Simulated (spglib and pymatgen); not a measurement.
Space group Pnma (No. 62); a = 11.3766 Å, b = 6.4566 Å, c = 5.0514 Å, α = 90.00°, β = 90.00°, γ = 90.00°

```
atom  site  symmetry       x       y       z
----  ----  --------  ------  ------  ------
Ca      4c       .m.  0.2246  0.2500  0.5115
Mg      4a        -1  0.0000  0.0000  0.0000
Ge      4c       .m.  0.4192  0.2500  0.0788
O       8d         1  0.3518  0.0319  0.2359
O       4c       .m.  0.0571  0.2500  0.2439
O       4c       .m.  0.0798  0.7500  0.2306
```

**Question.** Treat the ions as point charges Ca +2, Mg +2, Ge +4, O -2: what are the Madelung potentials and the lattice sum per formula unit?

**Answer.** Ewald energy -230.10 eV per CaMgGeO4 (-22201 kJ/mol). Potentials: Ca (4c) -21.92 V, Mg (4a) -23.75 V, Ge (4c) -42.51 V, O (8d) 24.44 V, O (4c at 0.057, 0.250, 0.244) 25.06 V, O (4c at 0.080, 0.750, 0.231) 25.46 V (zero of potential: the cell average). This is the point-charge term alone, without repulsion, polarisation or covalency.

Coordinates from mp-558362 of the Materials Project (computed, not measured). By spglib and pymatgen, symprec 0.01 Å.
